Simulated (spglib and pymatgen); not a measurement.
TbCu(WO4)2 in P-1

```cif
data_Cu2O16Tb2W4
_chemical_formula_sum 'Tb2 Cu2 W4 O16'
_space_group_name_H-M_alt 'P-1'
_space_group_IT_number 2
_space_group_name_Hall '-P 1'
_cell_length_a 7.11871
_cell_length_b 7.36021
_cell_length_c 7.42405
_cell_angle_alpha 113.849
_cell_angle_beta 116.018
_cell_angle_gamma 90.960
loop_
_atom_site_label
_atom_site_type_symbol
_atom_site_symmetry_multiplicity
_atom_site_Wyckoff_symbol
_atom_site_fract_x
_atom_site_fract_y
_atom_site_fract_z
_atom_site_occupancy
Tb1 Tb 2 i 0.18030 0.28550 0.45450 1
Cu1 Cu 2 i 0.27100 0.68280 0.06250 1
W1 W 2 i 0.25280 0.29310 0.01990 1
W2 W 2 i 0.65040 0.11140 0.29370 1
O1 O 2 i 0.45040 0.54560 0.24260 1
O2 O 2 i 0.02870 0.30600 0.08380 1
O3 O 2 i 0.17180 0.32980 0.76930 1
O4 O 2 i 0.17960 0.62770 0.55230 1
O5 O 2 i 0.38240 0.18510 0.26500 1
O6 O 2 i 0.48250 0.82890 0.01330 1
O7 O 2 i 0.71260 0.01440 0.49450 1
O8 O 2 i 0.86830 0.01960 0.20240 1
```

Question: Decompose the zone-centre vibrations into irreducible representations and say which are IR or Raman active.

Answer: Point group -1, 24 atoms in the primitive cell, 72 modes. Γ = 36Ag + 36Au. Acoustic: 3Au. IR active: 33Au. Raman active: 36Ag. Silent: none. (Labels as in phonopy's character tables, standard setting.)

Question: Which tensor components does the point group allow?

Answer: 
| Quantity | Value |
|---|---|
| Point group | -1 |
| Centre of inversion | yes |
| Chiral (Sohncke) group | no |
| Spontaneous polarisation | forbidden |
| Dielectric tensor | 6 independent; non-zero ε11, ε22, ε33, ε23, ε13, ε12 |
| Piezoelectric tensor | all zero |
| Elastic tensor | 21 independent; non-zero C11, C12, C13, C14, C15, C16, C22, C23, C24, C25, C26, C33, C34, C35, C36, C44, C45, C46, C55, C56, C66 |

(Cartesian frame: a along x, b in the xy plane; Voigt indices.)

Coordinates from mp-18538 of the Materials Project (computed, not measured). Worked out with spglib and pymatgen to 0.01 Å.
